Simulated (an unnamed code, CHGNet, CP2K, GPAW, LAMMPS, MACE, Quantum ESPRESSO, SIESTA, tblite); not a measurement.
# CP2K on amorphous 32Ga2O3-68GeO2 (mol %) (69 atoms): settings against a plane-wave reference, part 2 of 2

Aim: run amorphous 32Ga2O3-68GeO2 (mol %) (69 atoms) in CP2K and see how near its forces come to a plane-wave reference.

Program: CP2K 2026.2; the method stands at each step. Banners, paths, timers and routine set-up lines are dropped from the logs unmarked, and long logs keep their key lines alone; longer cuts are marked.

So far. Step 2 (PBE, DZVP-MOLOPT-SR, 600/50 Ry, OT CG): Forces lie 8.1 % from the reference's; the SCF took 84 steps. Step 3 (GFN1-xTB, OT DIIS): Against the first run (8.1 %), the force difference from the reference is 59 % (52 SCF steps against 84); the model has changed, so this is no error of the program alone.

**4. PBE, TZVP-UZH, 600/50 Ry, OT CG**

Method: Kohn-Sham DFT, PBE, GTH-PBE pseudopotentials, Gaussian and plane waves, TZVP-MOLOPT (UZH set), orbital transformation.

input.inp

```
&GLOBAL
  PROJECT cell
  RUN_TYPE ENERGY_FORCE
  PRINT_LEVEL LOW
&END GLOBAL
&FORCE_EVAL
  METHOD QS
  STRESS_TENSOR ANALYTICAL
  &DFT
    BASIS_SET_FILE_NAME BASIS_MOLOPT_UZH
    POTENTIAL_FILE_NAME POTENTIAL_UZH
    &MGRID
      CUTOFF 600
      REL_CUTOFF 50
      NGRIDS 5
    &END MGRID
    &QS
      EPS_DEFAULT 1.0E-12
    &END QS
    &SCF
      SCF_GUESS ATOMIC
      EPS_SCF 1.0E-06
      MAX_SCF 30
      &OT
        MINIMIZER CG
        PRECONDITIONER FULL_ALL
        ENERGY_GAP 0.001
      &END OT
      &OUTER_SCF
        EPS_SCF 1.0E-06
        MAX_SCF 8
      &END OUTER_SCF
      &PRINT
        &RESTART OFF
        &END RESTART
      &END PRINT
    &END SCF
    &XC
      &XC_FUNCTIONAL PBE
      &END XC_FUNCTIONAL
    &END XC
    &PRINT
      &MULLIKEN ON
      &END MULLIKEN
      &LOWDIN ON
      &END LOWDIN
      &MO_CUBES
        NHOMO 1
        NLUMO 4
        WRITE_CUBE F
      &END MO_CUBES
    &END PRINT
  &END DFT
  &SUBSYS
    &CELL
      A 10.32770 0.00000 0.00000
      B 0.00000 10.32770 0.00000
      C 0.00000 0.00000 10.32770
    &END CELL
    &TOPOLOGY
      COORD_FILE_NAME structure.xyz
      COORD_FILE_FORMAT XYZ
    &END TOPOLOGY
    &KIND Ga
      BASIS_SET TZVP-MOLOPT-PBE-GTH-q13
      POTENTIAL GTH-PBE-q13
    &END KIND
    &KIND Ge
      BASIS_SET TZVP-MOLOPT-PBE-GTH-q4
      POTENTIAL GTH-PBE-q4
    &END KIND
    &KIND O
      BASIS_SET TZVP-MOLOPT-PBE-GTH-q6
      POTENTIAL GTH-PBE-q6
    &END KIND
  &END SUBSYS
  &PRINT
    &FORCES ON
    &END FORCES
    &STRESS_TENSOR ON
    &END STRESS_TENSOR
  &END PRINT
&END FORCE_EVAL
```

structure.xyz

```xyz
69

[... 69 atom lines left out: the same atoms as in the first run ...]
```

On the command line:

```bash
$ OMP_NUM_THREADS=1 mpirun -np 4 cp2k.psmp -i input.inp > output.txt
```

Numbers of over 12 decimals in the logs are rounded to 6 here.

Log:

```text
CP2K| version string:                                       CP2K version 2026.2
 CP2K| Input file name                                                 input.inp
 GLOBAL| Basis set file name                                    BASIS_MOLOPT_UZH
 GLOBAL| Potential file name                                       POTENTIAL_UZH
 GLOBAL| Run type                                                   ENERGY_FORCE
 GLOBAL| Total number of message passing processes                             4
 GLOBAL| Number of threads for this process                                    1
[... lines left out ...]
 Number of electrons:                                                        472
[... lines left out ...]
  Step     Update method    Convergence         Total energy    Change
[... lines left out ...]
  Total energy:                                             -1652.023295
[... lines left out ...]
  Step     Update method    Convergence         Total energy    Change
[... lines left out ...]
  *** SCF run converged in    17 steps ***
[... lines left out ...]
  Total energy:                                             -1652.186110
[... lines left out ...]
  outer SCF loop converged in   2 iterations or   92 steps
[... lines left out ...]
 Fermi Energy [eV] :    1.299032
[... lines left out ...]
 WARNING : did not converge in ot_eigensolver
 number of iterations          299  exceeded maximum
 current gradient / target gradient   1.4900922079655568E-004  /    1.0000000000000001E-005
       0.07718821      0.13786452      0.15279985      0.15714482
 HOMO - LUMO gap [eV] :    0.801366
 ENERGY| Total FORCE_EVAL ( QS ) energy [hartree]          -1652.186110
 FORCES| Atomic forces [hartree/bohr]
 FORCES|   Atom     x               y               z               |f|
 FORCES|      1 -2.93483299E-03  2.36497773E-03  7.41612767E-03   8.31897313E-03
 FORCES|      2 -2.10709493E-02 -2.81554057E-03  2.32881363E-02   3.15317216E-02
 FORCES|      3 -1.39118311E-02  8.04842066E-03 -3.29845202E-03   1.64071907E-02
[...]
FORCES|     68 -1.76993208E-02 -2.80743258E-02 -2.88466155E-02   4.39722748E-02
 FORCES|     69  1.48808481E-02  2.15742080E-03  1.46210851E-03   1.51073447E-02
 FORCES| Sum     9.64640902E-03 -1.57331536E-02  7.78192392E-03
 FORCES| Total atomic force                                       2.00285713E-02
 STRESS| Analytical stress tensor [bar]
 STRESS|                        x                   y                   z
 STRESS|      x       -2.22746332999E+04   1.07661132970E+03  -9.68489753056E+03
 STRESS|      y        1.07661132970E+03  -1.88288231050E+04   2.39193500405E+04
 STRESS|      z       -9.68489753056E+03   2.39193500405E+04  -1.42881800511E+04
 STRESS| 1/3 Trace                                            -1.84638788187E+04
```

The solver for the empty levels stopped short of its threshold, so the gap is rough.

Numbers from this run, and their distance from the reference:

- r.m.s. force component: 0.8547 eV/Å
- r.m.s. difference of force components: 64.66 meV/Å
- longest difference of force vectors: 258.4 meV/Å
- force difference over r.m.s. force: 7.793 %
- slope of forces against the reference's: 1.028
- correlation of force components: 0.9975
- gap (highest filled to lowest empty level): 0.8014 eV
- gap difference: -0.0506 eV
- pressure: -1.846 GPa
- pressure difference: 1.042 GPa

Against the first run (8.1 %), the force difference from the reference is 7.8 %, with 1377 basis functions against 1041; this set comes with other potentials too, so the change isn't the basis's alone.

The forces add up to 1.0 eV/Å instead of zero, usually a sign of too coarse a grid.

**5. PBE, SZV-MOLOPT-SR, 600/50 Ry, OT CG**

Method: Kohn-Sham DFT, PBE, GTH-PBE pseudopotentials, Gaussian and plane waves, SZV-MOLOPT-SR-GTH, orbital transformation.

input.inp, as its differences from that of step 4:

```diff
@@ -9,4 +9,4 @@
   &DFT
-    BASIS_SET_FILE_NAME BASIS_MOLOPT_UZH
-    POTENTIAL_FILE_NAME POTENTIAL_UZH
+    BASIS_SET_FILE_NAME BASIS_MOLOPT
+    POTENTIAL_FILE_NAME GTH_POTENTIALS
     &MGRID
@@ -59,8 +59,7 @@
     &END CELL
-    &TOPOLOGY
-      COORD_FILE_NAME structure.xyz
-      COORD_FILE_FORMAT XYZ
-    &END TOPOLOGY
+    &COORD
+[... 69 atom lines left out: the same atoms as in the first run ...]
+    &END COORD
     &KIND Ga
-      BASIS_SET TZVP-MOLOPT-PBE-GTH-q13
+      BASIS_SET SZV-MOLOPT-SR-GTH-q13
       POTENTIAL GTH-PBE-q13
@@ -68,3 +67,3 @@
     &KIND Ge
-      BASIS_SET TZVP-MOLOPT-PBE-GTH-q4
+      BASIS_SET SZV-MOLOPT-SR-GTH-q4
       POTENTIAL GTH-PBE-q4
@@ -72,3 +71,3 @@
     &KIND O
-      BASIS_SET TZVP-MOLOPT-PBE-GTH-q6
+      BASIS_SET SZV-MOLOPT-SR-GTH-q6
       POTENTIAL GTH-PBE-q6
```

On the command line:

```bash
$ OMP_NUM_THREADS=2 cp2k.psmp -i input.inp > output.txt
```

Log:

```text
CP2K| version string:                                       CP2K version 2026.2
 CP2K| Input file name                                                 input.inp
 GLOBAL| Basis set file name                                        BASIS_MOLOPT
 GLOBAL| Potential file name                                      GTH_POTENTIALS
 GLOBAL| Run type                                                   ENERGY_FORCE
 GLOBAL| Total number of message passing processes                             1
 GLOBAL| Number of threads for this process                                    2
[... lines left out ...]
 Number of electrons:                                                        472
[... lines left out ...]
  Step     Update method    Convergence         Total energy    Change
[... lines left out ...]
  Total energy:                                             -1649.625399
[... lines left out ...]
  Step     Update method    Convergence         Total energy    Change
[... lines left out ...]
  *** SCF run converged in    12 steps ***
[... lines left out ...]
  Total energy:                                             -1649.650825
[... lines left out ...]
  outer SCF loop converged in   2 iterations or   82 steps
[... lines left out ...]
 Fermi Energy [eV] :    2.752185
  Using OT eigensolver for additional unoccupied orbitals spin            1
  Lowest Eigenvalues of the unoccupied subspace spin            1
 OT| Eigensolver reached convergence in 111 iterations
       0.11399272      0.18070304      0.19854232      0.20147078
 HOMO - LUMO gap [eV] :    0.349715
 ENERGY| Total FORCE_EVAL ( QS ) energy [hartree]          -1649.650825
 FORCES| Atomic forces [hartree/bohr]
 FORCES|   Atom     x               y               z               |f|
 FORCES|      1  2.06158277E-04 -9.79508541E-03  1.08177956E-02   1.45948930E-02
 FORCES|      2 -1.61979633E-02  1.08688085E-02  8.06862629E-03   2.11094231E-02
 FORCES|      3 -5.13211237E-03  5.58655469E-03  1.60794487E-03   7.75458944E-03
[...]
FORCES|     68 -2.25408504E-02 -4.04337632E-02 -4.65185903E-02   6.56274210E-02
 FORCES|     69  1.71619060E-02  3.59787265E-03 -1.03674765E-03   1.75656070E-02
 FORCES| Sum     8.35350391E-03 -1.77127232E-02  7.81502548E-03
 FORCES| Total atomic force                                       2.10854503E-02
 STRESS| Analytical stress tensor [bar]
 STRESS|                        x                   y                   z
 STRESS|      x        5.98735612154E+04  -2.92854975101E+03  -1.00678157352E+04
 STRESS|      y       -2.92854975101E+03   6.43325350457E+04   1.89800855379E+04
 STRESS|      z       -1.00678157352E+04   1.89800855379E+04   6.71290477333E+04
 STRESS| 1/3 Trace                                             6.37783813315E+04
```

Numbers from this run, and their distance from the reference:

```
r.m.s. force component                           : 1.18 eV/Å
r.m.s. difference of force components            : 470 meV/Å
longest difference of force vectors              : 1563 meV/Å
force difference over r.m.s. force               : 56.66 %
slope of forces against the reference's          : 1.35
correlation of force components                  : 0.9497
gap (highest filled to lowest empty level) : 0.3497 eV
gap difference                                   : -0.5023 eV
pressure                                         : 6.378 GPa
pressure difference                              : 9.266 GPa
```

This is a coarse setting, run to see what it loses.

Against the first run (8.1 %), the force difference from the reference is 57 %, with 336 basis functions against 1041: the smaller basis costs accuracy.

The forces add up to 1.1 eV/Å instead of zero, usually a sign of too coarse a grid.

**6. All runs compared**

Differences are against the plane-wave reference, forces as r.m.s. over components; share is that over the reference's r.m.s. force, slope the least-squares factor from reference forces to these. Total energies of different programs have different zeros and aren't compared.

| run | Δ force, r.m.s. (meV/Å) | share (%) | slope | Δ pressure (GPa) | Δ gap (eV) | cores |
| --- | --- | --- | --- | --- | --- | --- |
| reference | - | - | - | - | - | 4 |
| CP2K PBE, DZVP-MOLOPT-SR, 600/50 Ry, OT CG | 67.0 | 8.07 | 1.024 | 1.21 | -0.0668 | 4 |
| CP2K GFN1-xTB, OT DIIS | 491 | 59.2 | 0.742 | -11.9 | - | 1 |
| CP2K PBE, TZVP-UZH, 600/50 Ry, OT CG | 64.7 | 7.79 | 1.028 | 1.04 | -0.0506 | 4 |
| CP2K PBE, SZV-MOLOPT-SR, 600/50 Ry, OT CG (coarse) | 470 | 56.7 | 1.350 | 9.27 | -0.502 | 2 |

Rows marked coarse were listed beforehand as settings not expected to be converged; some can still land near the reference.

Symmetry, cutoffs, thresholds, outputs and thread counts weren't matched or tuned between programs.

Mean charges by element (e), by run and scheme:

| run | scheme | Ga | Ge | O |
| --- | --- | --- | --- | --- |
| CP2K PBE, DZVP-MOLOPT-SR, 600/50 Ry, OT CG | Mulliken | +0.81 | +1.48 | -0.66 |
| CP2K GFN1-xTB, OT DIIS | Mulliken | +1.45 | +0.98 | -0.69 |
| CP2K PBE, TZVP-UZH, 600/50 Ry, OT CG | Mulliken | +1.41 | +1.54 | -0.84 |

Further runs of this program without a result: CP2K PBE, DZVP-MOLOPT-SR, 600/50 Ry, SIGN filter 1e-07, SCF 1e-07 (cut off at its time limit); CP2K PBE, DZVP-MOLOPT-SR, 600/50 Ry, SIGN filter 1e-05, SCF 1e-06 (cut off at its time limit); CP2K PBE, DZVP-MOLOPT-SR, 600/50 Ry, SIGN filter 1e-04, SCF 1e-05 (cut off at its time limit).

**7. What came out**

```json
{"nearest in forces": "CP2K PBE, TZVP-UZH, 600/50 Ry, OT CG, 7.8 %"}
```

The PBE runs in local orbitals, coarse settings apart, differ by 7.8 % (CP2K PBE, TZVP-UZH, 600/50 Ry, OT CG) to 8.1 % (CP2K PBE, DZVP-MOLOPT-SR, 600/50 Ry, OT CG); basis, grid and potentials can all enter. Tight binding differs by 59 % (CP2K GFN1-xTB, OT DIIS); it is another model, with fitted parameters of its own, and the xTB methods hold dispersion. CP2K PBE, TZVP-UZH, 600/50 Ry, OT CG needed 92 SCF steps. Runs with settings chosen to be coarse differ by 57 % (CP2K PBE, SZV-MOLOPT-SR, 600/50 Ry, OT CG), their programs' other errors included. At the same functional, gaps differ from the reference's 0.852 eV by between -0.50 and -0.05 eV. In pressure, CP2K PBE, SZV-MOLOPT-SR, 600/50 Ry, OT CG misses by +9.3 GPa, at the same functional. Charges hang on model and program or settings: among these rows the mean for Ga runs from +0.81 to +1.45 e. Periodic xTB results under one method name differ between programs and library versions. The potentials hold different valence shells: 602 electrons in the reference, 472 in CP2K with SZV-MOLOPT-SR; this bears on differences. The reference's pressure holds the uncorrected Pulay stress of its 60 Ry basis, so small pressure differences, and their order, may be the reference's own error. The quench rate of 20 K/ps is many orders above laboratory rates, so the cell is likely richer in defects and strain than a real sample. The network of bonds at the start is that of the classical potential that made the cell, and needn't be the one that DFT or experiment would give. The reference's pressure of -2.9 GPa belongs to a cell and atoms that aren't relaxed at this level. The electronic-structure runs sample only Γ, in a cell whose shortest periodic width is 10 Å.

[Also dropped from logs without a mark: logging warnings of Python, and SIESTA's first energy breakdown and zero terms.]

[Logs are printed without paths, hosts, clocks, repeated set-up lines and the standing remarks that a program may print on its own settings, such as how far it seeks lower states.]

[Hosts, paths, dates, database ids (printed as entryN), source tags and the programs' standing remarks are cut or masked in the printed files.]

[This study's Quantum ESPRESSO runs used version 7.5.]
